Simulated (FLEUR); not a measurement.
# Collinear magnetic orders of FeGe with FLEUR, part 2 of 2

Aim: find out whether FeGe carries moments, and which collinear order costs least.

FLEUR MaX-R8.1; PBE; all-electron FLAPW, Dirac cores, scalar-relativistic bands.

So far. Step 2 (Start 1: ferro ++++): After 29 cycles the largest moment stands at 1.22 μB.

The database entry behind the starting cell differs from later determinations by our own check (about 0.2 % short), so it need not match the best structure at ambient conditions.

**3. Order 2, typed as antiferro ++--**

An opposed order shows whether neighbours prefer unlike signs.

The input, inp.xml:

```
<?xml version="1.0" encoding="UTF-8" standalone="no"?>
<fleurInput fleurInputVersion="0.39">
   <comment>
      FeGe
   </comment>
   <calculationSetup>
      <cutoffs Kmax="3.74" Gmax="11.2" GmaxXC="11.2" numbands="0"/>
      <scfLoop itmax="90" minDistance="0.00002" maxIterBroyd="15" imix="Anderson" alpha="0.05" precondParam="0.0" spinf="2.0" sdNocoIR="T"/>
      <coreElectrons ctail="T" frcor="F" kcrel="0" coretail_lmax="0"/>
      <xcFunctional name="pbe" relativisticCorrections="F"/>
      <magnetism jspins="2"/>
      <soc l_soc="F" theta="0.0" phi="0.0" spav="F"/>
      <expertModes spex="0" secvar="F"/>
      <geometryOptimization l_f="F" forcealpha="1.0" forcemix="BFGS" epsdisp="0.00001" epsforce="0.00001"/>
      <ldaU l_linMix="F" mixParam="0.05" spinf="1.0"/>
   </calculationSetup>
   <cell>
      <bzIntegration valenceElectrons="120.0" mode="hist" fermiSmearingEnergy="0.00183747">
         <kPointListSelection listName="default-1"/>
         <xi:include xmlns:xi="http://www.w3.org/2001/XInclude" href="kpts.xml"> </xi:include>
      </bzIntegration>
      <xi:include xmlns:xi="http://www.w3.org/2001/XInclude" href="sym.xml"> </xi:include>
      <bulkLattice scale="1.0">
         <bravaisMatrix>
            <row-1>    8.8609257982493990     0.0000000000000000     0.0000000000000000</row-1>
            <row-2>    0.0000000000000000     8.8609257982493990     0.0000000000000000</row-2>
            <row-3>    0.0000000000000000     0.0000000000000000     8.8609257982493990</row-3>
         </bravaisMatrix>
      </bulkLattice>
   </cell>
   <atomSpecies>
      <species name="Iron (Fe) 2.800" element="Fe" atomicNumber="26">
         <mtSphere radius="2.19" gridPoints="725" logIncrement="0.017"/>
         <atomicCutoffs lmax="8" lnonsphr="6"/>
         <electronConfig flipSpins="F">
            <coreConfig>(1s1/2) (2s1/2) (2p1/2) (2p3/2)</coreConfig>
            <valenceConfig>(3s1/2) (3p1/2) (3p3/2) (4s1/2) (3d3/2) (3d5/2)</valenceConfig>
            <stateOccupation state="(3d3/2)" spinUp="1.4" spinDown="1.0"/>
            <stateOccupation state="(3d5/2)" spinUp="3.0" spinDown="0.6"/>
         </electronConfig>
         <energyParameters s="4" p="4" d="3" f="4"/>
         <lo type="SCLO" l="0" n="3" eDeriv="0"/>
         <lo type="SCLO" l="1" n="3" eDeriv="0"/>
      </species>
      <species name="Iron (Fe) -2.800" element="Fe" atomicNumber="26">
         <mtSphere radius="2.19" gridPoints="725" logIncrement="0.017"/>
         <atomicCutoffs lmax="8" lnonsphr="6"/>
         <electronConfig flipSpins="F">
            <coreConfig>(1s1/2) (2s1/2) (2p1/2) (2p3/2)</coreConfig>
            <valenceConfig>(3s1/2) (3p1/2) (3p3/2) (4s1/2) (3d3/2) (3d5/2)</valenceConfig>
            <stateOccupation state="(3d3/2)" spinUp="1.0" spinDown="1.4"/>
            <stateOccupation state="(3d5/2)" spinUp="0.6" spinDown="3.0"/>
         </electronConfig>
         <energyParameters s="4" p="4" d="3" f="4"/>
         <lo type="SCLO" l="0" n="3" eDeriv="0"/>
         <lo type="SCLO" l="1" n="3" eDeriv="0"/>
      </species>
      <species name="Germanium (Ge)" element="Ge" atomicNumber="32">
         <mtSphere radius="2.19" gridPoints="725" logIncrement="0.017"/>
         <atomicCutoffs lmax="8" lnonsphr="6"/>
         <electronConfig flipSpins="F">
            <coreConfig>(1s1/2) (2s1/2) (2p1/2) (2p3/2) (3s1/2) (3p1/2) (3p3/2)</coreConfig>
            <valenceConfig>(4s1/2) (3d3/2) (3d5/2) (4p1/2) (4p3/2)</valenceConfig>
            <stateOccupation state="(4p1/2)" spinUp="0.333333" spinDown="0.333333"/>
            <stateOccupation state="(4p3/2)" spinUp="0.666667" spinDown="0.666667"/>
         </electronConfig>
         <energyParameters s="4" p="4" d="3" f="4"/>
      </species>
   </atomSpecies>
   <atomGroups>
      <atomGroup species="Iron (Fe) 2.800">
         <relPos label="                   1">.1350000000 .1350000000 .1350000000</relPos>
         <relPos label="                   2">.3650000000 -.1350000000 -.3650000000</relPos>
         <force calculate="T" relaxXYZ="TTT"/>
      </atomGroup>
      <atomGroup species="Iron (Fe) -2.800">
         <relPos label="                   3">-.3650000000 .3650000000 -.1350000000</relPos>
         <relPos label="                   4">-.1350000000 -.3650000000 .3650000000</relPos>
         <force calculate="T" relaxXYZ="TTT"/>
      </atomGroup>
      <atomGroup species="Germanium (Ge)">
         <relPos label="                   5">-.1580000000 -.1580000000 -.1580000000</relPos>
         <relPos label="                   6">-.3420000000 .1580000000 .3420000000</relPos>
         <force calculate="T" relaxXYZ="TTT"/>
      </atomGroup>
      <atomGroup species="Germanium (Ge)">
         <relPos label="                   7">.3420000000 -.3420000000 .1580000000</relPos>
         <relPos label="                   8">.1580000000 .3420000000 -.3420000000</relPos>
         <force calculate="T" relaxXYZ="TTT"/>
      </atomGroup>
   </atomGroups>
   <output dos="F" band="F" slice="F">
      <bandDOS minEnergy="-.5*Htr" maxEnergy="0.5*Htr" sigma="0.015" storeEVData="T"/>
      <plotting iplot="0" polar="F">
         <plot TwoD="T" vec1="  1.0  0.0  0.0" vec2="  0.0  1.0  0.0" vec3="  0.0  0.0  1.0" zero="  0.0  0.0  0.0" file="plot"/>
      </plotting>
      <moessbauerParams electricFieldGradient="F" isomerShift="F" coreHyperfine="F" valenceHyperfine="F"/>
   </output>
</fleurInput>
```

The input, crystal.txt:

```
FeGe
&input film=F cartesian=F /
4.68900000000  0.00000000000  0.00000000000
0.00000000000  4.68900000000  0.00000000000
0.00000000000  0.00000000000  4.68900000000
1.8897261246
1.0 1.0 1.0

8
26 0.13500000000  0.13500000000  0.13500000000 : 2.800
26 0.36500000000  0.86500000000  0.63500000000 : 2.800
26 0.63500000000  0.36500000000  0.86500000000 : -2.800
26 0.86500000000  0.63500000000  0.36500000000 : -2.800
32 0.84200000000  0.84200000000  0.84200000000
32 0.65800000000  0.15800000000  0.34200000000
32 0.34200000000  0.65800000000  0.15800000000
32 0.15800000000  0.34200000000  0.65800000000

&kpt div1=8 div2=8 div3=8 gamma=T /
```

The run is started by

```console
$ OMP_NUM_THREADS=1 inpgen -f crystal.txt > inpgen.log  # inp.xml is then edited as shown
$ OMP_NUM_THREADS=1 mpirun -n 4 fleur_MPI > fleur.log
```

The log of the run:

```text
[banner, memory and clock lines left out]
Welcome to FLEUR        (www.flapw.de)
      MaX-Release 8.1          (www.max-centre.eu)

 ========== k-point set info ==========
 Selected k-point list: default-1
 k-point list type: mesh
 0 x 0 x 0
 Number of k points: 172

 ------------Calculation Setup---------------------------
 Number of PE/node        :            4
 Number of OMP-threads    :            1
 k-points in parallel     :            4
 pe's per k-point         :            1
 No of k-point loops      :           43
 Eigenvalue solver        :       lapack
 Number of basis functions:          675
 Approximate size of matrices (H+S) per k-point:         0.014 GB
 Iteration:     1   Distance:      18.64451025 me/bohr^3
 Iteration:     2   Distance:      16.98677057 me/bohr^3
 Iteration:     3   Distance:      13.15573024 me/bohr^3
 Iteration:     4   Distance:       7.05927014 me/bohr^3
 Iteration:     5   Distance:       6.26149710 me/bohr^3
 Iteration:     6   Distance:       3.41068814 me/bohr^3
 Iteration:     7   Distance:       3.26504217 me/bohr^3
 Iteration:     8   Distance:       2.39031880 me/bohr^3
 Iteration:     9   Distance:       2.08638521 me/bohr^3
 Iteration:    10   Distance:       0.93964791 me/bohr^3
[... 22 iterations left out ...]
 Iteration:    33   Distance:       0.00085852 me/bohr^3
 Iteration:    34   Distance:       0.00070834 me/bohr^3
 Iteration:    35   Distance:       0.00046095 me/bohr^3
 Iteration:    36   Distance:       0.00030570 me/bohr^3
 Iteration:    37   Distance:       0.00029752 me/bohr^3
 Iteration:    38   Distance:       0.00018505 me/bohr^3
 Iteration:    39   Distance:       0.00008665 me/bohr^3
 Iteration:    40   Distance:       0.00005191 me/bohr^3
 Iteration:    41   Distance:       0.00004328 me/bohr^3
 Iteration:    42   Distance:       0.00001979 me/bohr^3

 ********************************************************************
 Run finished successfully
 Stop message:
   all done
 ********************************************************************

--- out.xml (last complete iteration) ---
<iteration numberForCurrentRun="   42" overallNumber="   42">
         [... left out ...]
         <bandgap value="0.0063510657" units="eV"/>
         <sumValenceSingleParticleEnergies value="-66.8978999630" units="Htr"/>
         <FermiEnergy value="0.4026339553" units="Htr"/>
         <valenceDensity>
            <mtCharges spin="1">
               <mtCharge atomType="1" total="7.8903389" s="1.1302235" p="3.1406864" d="3.6111979" f="0.0070121"/>
               <mtCharge atomType="2" total="6.8088619" s="1.1225697" p="3.1329250" d="2.5449715" f="0.0071323"/>
               <mtCharge atomType="3" total="6.0519967" s="0.5069551" p="0.5363947" d="4.9962267" f="0.0102043"/>
               <mtCharge atomType="4" total="6.0457806" s="0.5105707" p="0.5257037" d="4.9968815" f="0.0103927"/>
            </mtCharges>
            <mtCharges spin="2">
               <mtCharge atomType="1" total="6.8088619" s="1.1225697" p="3.1329250" d="2.5449715" f="0.0071323"/>
               <mtCharge atomType="2" total="7.8903390" s="1.1302235" p="3.1406864" d="3.6111979" f="0.0070121"/>
               <mtCharge atomType="3" total="6.0457805" s="0.5105707" p="0.5257037" d="4.9968815" f="0.0103927"/>
               <mtCharge atomType="4" total="6.0519967" s="0.5069551" p="0.5363947" d="4.9962267" f="0.0102043"/>
            </mtCharges>
            <spinDependentCharge spin="1" total="60.0000000" interstitial="6.4060438" mtSpheres="53.5939562"/>
            <spinDependentCharge spin="2" total="60.0000000" interstitial="6.4060438" mtSpheres="53.5939563"/>
            <totalCharge value="120.0000000001"/>
         </valenceDensity>
         [... left out ...]
         <magneticMomentsInMTSpheres units="muBohr">
            <globalMagMoment atomType="1" vec="0.00000   0.00000   1.08148"/>
            <localMagMoment atomType="1" vec="0.00000   0.00000   1.08148"/>
            <globalMagMoment atomType="2" vec="0.00000   0.00000  -1.08148"/>
            <localMagMoment atomType="2" vec="0.00000   0.00000  -1.08148"/>
            <globalMagMoment atomType="3" vec="0.00000   0.00000   0.00622"/>
            <localMagMoment atomType="3" vec="0.00000   0.00000   0.00622"/>
            <globalMagMoment atomType="4" vec="0.00000   0.00000  -0.00622"/>
            <localMagMoment atomType="4" vec="0.00000   0.00000  -0.00622"/>
         </magneticMomentsInMTSpheres>
         [... left out ...]
         <totalEnergy value="   -13487.5448445317" units="Htr">
            <sumOfEigenvalues value="    -7747.1465953264">
               <coreElectrons value="-7680.2486953633"/>
               <valenceElectrons value="-66.8978999630"/>
            </sumOfEigenvalues>
            <densityCoulombPotentialIntegral value="-20775.8311941260"/>
            <densityEffectivePotentialIntegral value="-21481.5722476077"/>
            <chargeDenXCDenIntegral value="-543.0220708459"/>
            <FockExchangeEnergyValence value="0.0000000000"/>
            <FockExchangeEnergyCore value="0.0000000000"/>
         [... left out ...]
            <tkbTimesEntropy value="0.0021828829"/>
            <freeEnergy value="-13487.5470274147"/>
            <extrapolationTo0K value="-13487.5459359732"/>
         </totalEnergy>
         <densityConvergence units="me/bohr^3">
            <chargeDensity spin="1" distance="0.0000124214"/>
            <chargeDensity spin="2" distance="0.0000126023"/>
            <overallChargeDensity distance="0.0000153188"/>
            <spinDensity distance="0.0000197878"/>
         </densityConvergence>
      </iteration>
```

Elapsed: 34 min, on 4 MPI ranks of Arm Neoverse V1, shared host; peak memory 0.96 GiB; 2.3 h of CPU time.

Spin moment in the muffin-tin sphere by atom:

| atom | spin moment in the muffin-tin sphere (μB) |
| --- | --- |
| Fe1 | 1.08 |
| Fe2 | 1.08 |
| Fe3 | -1.08 |
| Fe4 | -1.08 |
| Ge5 | 0.01 |
| Ge6 | 0.01 |
| Ge7 | -0.01 |
| Ge8 | -0.01 |

Read from the output:

| Property | Result |
| --- | --- |
| free energy | -367014.8517 eV |
| program's band gap on this mesh (in a metal only a level spacing) | 0.006351 eV |
| magnetization | 0 μB |
| final state | antiferromagnetic |

It lies 55.7 meV a seeded atom over the first start, and its largest moment is 1.08 μB against 1.22 μB.

**4. Start 3: ferri +++-**

An opposed order shows whether neighbours prefer unlike signs.

Edit inp.xml of step 3 so:

```diff
@@ -73,2 +73,3 @@
          <relPos label="                   2">.3650000000 -.1350000000 -.3650000000</relPos>
+         <relPos label="                   3">-.3650000000 .3650000000 -.1350000000</relPos>
          <force calculate="T" relaxXYZ="TTT"/>
@@ -76,3 +77,2 @@
       <atomGroup species="Iron (Fe) -2.800">
-         <relPos label="                   3">-.3650000000 .3650000000 -.1350000000</relPos>
          <relPos label="                   4">-.1350000000 -.3650000000 .3650000000</relPos>
@@ -83,2 +83,3 @@
          <relPos label="                   6">-.3420000000 .1580000000 .3420000000</relPos>
+         <relPos label="                   7">.3420000000 -.3420000000 .1580000000</relPos>
          <force calculate="T" relaxXYZ="TTT"/>
@@ -86,3 +87,2 @@
       <atomGroup species="Germanium (Ge)">
-         <relPos label="                   7">.3420000000 -.3420000000 .1580000000</relPos>
          <relPos label="                   8">.1580000000 .3420000000 -.3420000000</relPos>
```

Edit crystal.txt of step 3 so:

```diff
@@ -11,3 +11,3 @@
 26 0.36500000000  0.86500000000  0.63500000000 : 2.800
-26 0.63500000000  0.36500000000  0.86500000000 : -2.800
+26 0.63500000000  0.36500000000  0.86500000000 : 2.800
 26 0.86500000000  0.63500000000  0.36500000000 : -2.800
```

The log of the run:

```text
[banner, memory and clock lines left out]
Welcome to FLEUR        (www.flapw.de)
      MaX-Release 8.1          (www.max-centre.eu)

 ========== k-point set info ==========
 Selected k-point list: default-1
 k-point list type: mesh
 0 x 0 x 0
 Number of k points: 92

 [... set-up left out ...]
 Iteration:     1   Distance:      18.89357552 me/bohr^3
 Iteration:     2   Distance:      17.22608862 me/bohr^3
 Iteration:     3   Distance:      14.57449095 me/bohr^3
 Iteration:     4   Distance:      12.59792855 me/bohr^3
 Iteration:     5   Distance:       5.52655588 me/bohr^3
[...]
<sumOfEigenvalues value="    -7747.0924806335">
               <coreElectrons value="-7680.1923593699"/>
               <valenceElectrons value="-66.9001212636"/>
            </sumOfEigenvalues>
         [... left out ...]
            <freeEnergy value="-13487.5512831768"/>
            <extrapolationTo0K value="-13487.5501764105"/>
         </totalEnergy>
         <densityConvergence units="me/bohr^3">
            <chargeDensity spin="1" distance="0.7916225733"/>
            <chargeDensity spin="2" distance="0.6827172092"/>
            <overallChargeDensity distance="0.3444942278"/>
            <spinDensity distance="1.4376584781"/>
         </densityConvergence>
      </iteration>
```

It took 38 min on 4 MPI ranks; peak memory 0.71 GiB.

The run stopped without converging, so none of its numbers is a property of the system.

After 90 cycles the density distance stands at 1.4 me/bohr³, above the threshold of 2e-05.

**5. Run 4 (no spin polarisation)**

A spinless run gives the zero against which the gain from the moments is read.

Edit inp.xml of step 4 so:

```diff
@@ -10,3 +10,3 @@
       <xcFunctional name="pbe" relativisticCorrections="F"/>
-      <magnetism jspins="2"/>
+      <magnetism jspins="1"/>
       <soc l_soc="F" theta="0.0" phi="0.0" spav="F"/>
@@ -31,3 +31,3 @@
    <atomSpecies>
-      <species name="Iron (Fe) 2.800" element="Fe" atomicNumber="26">
+      <species name="Iron (Fe)" element="Fe" atomicNumber="26">
          <mtSphere radius="2.19" gridPoints="725" logIncrement="0.017"/>
@@ -37,17 +37,4 @@
             <valenceConfig>(3s1/2) (3p1/2) (3p3/2) (4s1/2) (3d3/2) (3d5/2)</valenceConfig>
-            <stateOccupation state="(3d3/2)" spinUp="1.4" spinDown="1.0"/>
-            <stateOccupation state="(3d5/2)" spinUp="3.0" spinDown="0.6"/>
-         </electronConfig>
-         <energyParameters s="4" p="4" d="3" f="4"/>
-         <lo type="SCLO" l="0" n="3" eDeriv="0"/>
-         <lo type="SCLO" l="1" n="3" eDeriv="0"/>
-      </species>
-      <species name="Iron (Fe) -2.800" element="Fe" atomicNumber="26">
-         <mtSphere radius="2.19" gridPoints="725" logIncrement="0.017"/>
-         <atomicCutoffs lmax="8" lnonsphr="6"/>
-         <electronConfig flipSpins="F">
-            <coreConfig>(1s1/2) (2s1/2) (2p1/2) (2p3/2)</coreConfig>
-            <valenceConfig>(3s1/2) (3p1/2) (3p3/2) (4s1/2) (3d3/2) (3d5/2)</valenceConfig>
-            <stateOccupation state="(3d3/2)" spinUp="1.0" spinDown="1.4"/>
-            <stateOccupation state="(3d5/2)" spinUp="0.6" spinDown="3.0"/>
+            <stateOccupation state="(3d3/2)" spinUp="1.200000" spinDown="1.200000"/>
+            <stateOccupation state="(3d5/2)" spinUp="1.800000" spinDown="1.800000"/>
          </electronConfig>
@@ -70,3 +57,3 @@
    <atomGroups>
-      <atomGroup species="Iron (Fe) 2.800">
+      <atomGroup species="Iron (Fe)">
          <relPos label="                   1">.1350000000 .1350000000 .1350000000</relPos>
@@ -74,5 +61,2 @@
          <relPos label="                   3">-.3650000000 .3650000000 -.1350000000</relPos>
-         <force calculate="T" relaxXYZ="TTT"/>
-      </atomGroup>
-      <atomGroup species="Iron (Fe) -2.800">
          <relPos label="                   4">-.1350000000 -.3650000000 .3650000000</relPos>
@@ -84,5 +68,2 @@
          <relPos label="                   7">.3420000000 -.3420000000 .1580000000</relPos>
-         <force calculate="T" relaxXYZ="TTT"/>
-      </atomGroup>
-      <atomGroup species="Germanium (Ge)">
          <relPos label="                   8">.1580000000 .3420000000 -.3420000000</relPos>
```

Edit crystal.txt of step 4 so:

```diff
@@ -9,6 +9,6 @@
 8
-26 0.13500000000  0.13500000000  0.13500000000 : 2.800
-26 0.36500000000  0.86500000000  0.63500000000 : 2.800
-26 0.63500000000  0.36500000000  0.86500000000 : 2.800
-26 0.86500000000  0.63500000000  0.36500000000 : -2.800
+26 0.13500000000  0.13500000000  0.13500000000
+26 0.36500000000  0.86500000000  0.63500000000
+26 0.63500000000  0.36500000000  0.86500000000
+26 0.86500000000  0.63500000000  0.36500000000
 32 0.84200000000  0.84200000000  0.84200000000
```

The log of the run:

```text
[banner, memory and clock lines left out]
Welcome to FLEUR        (www.flapw.de)
      MaX-Release 8.1          (www.max-centre.eu)

 ========== k-point set info ==========
 Selected k-point list: default-1
 k-point list type: mesh
 0 x 0 x 0
 Number of k points: 48

 [... set-up left out ...]
 Iteration:     1   Distance:      19.85588216 me/bohr^3
 Iteration:     2   Distance:      14.65074161 me/bohr^3
 Iteration:     3   Distance:      11.36011957 me/bohr^3
 Iteration:     4   Distance:       5.52397034 me/bohr^3
 Iteration:     5   Distance:       5.08495439 me/bohr^3
[...]
<FermiEnergy value="0.3983342619" units="Htr"/>
         [... left out ...]
         <totalEnergy value="   -13487.5415676333" units="Htr">
            <sumOfEigenvalues value="    -7747.3921740038">
               <coreElectrons value="-7680.4551547284"/>
               <valenceElectrons value="-66.9370192754"/>
            </sumOfEigenvalues>
         [... left out ...]
            <freeEnergy value="-13487.5443781472"/>
            <extrapolationTo0K value="-13487.5429728902"/>
         </totalEnergy>
         <densityConvergence units="me/bohr^3">
            <chargeDensity spin="1" distance="0.0000171945"/>
         </densityConvergence>
      </iteration>
```

Wall time 2 min (4 MPI ranks); peak memory 0.3 GiB; 8 min of CPU time.

This step gave:

| Item | Value |
| --- | --- |
| free energy | -367014.7796 eV |
| program's band gap on this mesh (in a metal only a level spacing) | 0.08560 eV |
| final state | non-magnetic (no spin polarisation) |

It lies 73.7 meV a seeded atom over the first start.

**6. Energies of the orders**

Free energies are divided by the number of seeded atoms.

Orders:

| start | final state | typed order kept | energy over the lowest (meV a seeded atom) | largest sphere moment (μB) | net moment (μB a primitive cell) | mesh matched | CPU time (s) |
| --- | --- | --- | --- | --- | --- | --- | --- |
| ferro ++++ | ferromagnetic, with opposed induced moments | yes | 0 | 1.222 | 4.376 | yes | 1662 |
| antiferro ++-- | antiferromagnetic | yes | 55.65 | 1.081 | 0 | yes | 8121 |
| no spin polarisation | non-magnetic | - | 73.68 | 0 | 0 | yes | 480.8 |

**7. Outcome**

```yaml
lowest_state_found: ferromagnetic (typed ferro ++++)
largest_site_spin_moment: 1.22 μB
next_finished_state: antiferromagnetic, 55.7 meV a seeded atom higher
energy_gained_by_spin_polarisation: 73.7 meV a seeded atom
```

What this shows: The lowest state found is ferromagnetic, reached from the start ferro ++++, with moments up to 1.22 μB. The next finished state costs 56 meV a seeded atom. 1 start gave no converged result and is missing from the ranking; where cut off, the energy had nearly settled 27 meV a seeded atom over the lowest. Only 4 starts were tried; other patterns of signs, canted and longer-period orders were not. With 4 seeded atoms in the first cell, sign patterns within that cell may remain untried.

[Logs and program files are shortened in this print: banners, set-up blocks, solver, clock and traceback lines can be left out without a mark of their own.]

[Logs are printed without paths, hosts, clocks, repeated set-up lines and the standing remarks that a program may print on its own settings, such as how far it seeks lower states.]

[Hosts, paths, dates, database ids (printed as entryN), source tags and the programs' standing remarks are cut or masked in the printed files.]

[Where a cell is said to come from a database of computed structures, the database is the Materials Project.]
